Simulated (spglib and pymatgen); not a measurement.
Dy$_{4}$Ni$_{13}$C$_{4}$ structure problem

An unreduced description of a crystal follows.

```
Dy4Ni13C4
1.0
    5.85687    -5.99947    -3.86257
    5.85687    -5.99947     0.00000
   -5.85687    -5.99947     0.00000
C Dy Ni
4 4 13
Direct
  0.62697   0.94452   0.79636
  0.62697   0.50132   0.85316
  0.62697   0.44452   0.29636
  0.62697   0.38772   0.73956
  0.12697   0.09612   0.64476
  0.12697   0.63262   0.48446
  0.12697   0.25642   0.10826
  0.12697   0.79292   0.94796
  0.62697   0.01902   0.00486
  0.62697   0.65302   0.37086
  0.12697   0.94452   0.29636
  0.62697   0.51352   0.08056
  0.62697   0.37552   0.51216
  0.12697   0.44452   0.79636
  0.62697   0.72872   0.86536
  0.12697   0.56822   0.17266
  0.62697   0.16032   0.72736
  0.62697   0.94452   0.29636
  0.12697   0.32082   0.42006
  0.62697   0.23602   0.22186
  0.62697   0.87002   0.58786
```

Problem. Find the space group, the conventional cell and the occupied Wyckoff positions.

Solution. Orthorhombic, point group mmm, Pearson symbol oS42; the primitive cell holds 21 atoms. Sites, in one of the equivalent choices of origin:

Space group Cmmm (No. 65); a = 11.7137 Å, b = 11.9989 Å, c = 3.8626 Å, α = 90.00°, β = 90.00°, γ = 90.00°

```
atom  site  symmetry       x       y       z
----  ----  --------  ------  ------  ------
Dy      4j       m2m  0.5000  0.3119  0.5000
Dy      4h       2mm  0.1516  0.5000  0.5000
Ni      4f     ..2/m  0.2500  0.2500  0.5000
Ni      2a       mmm  0.0000  0.0000  0.0000
Ni      8p       ..m  0.1076  0.3234  0.0000
Ni      8p       ..m  0.1830  0.1085  0.0000
Ni      4h       2mm  0.3763  0.5000  0.5000
C       4i       m2m  0.0000  0.4432  0.0000
C       4e     ..2/m  0.2500  0.2500  0.0000
```

Structure: Materials Project mp-1190673, relaxed with DFT. (spglib and pymatgen; tolerance 0.01 Å.)
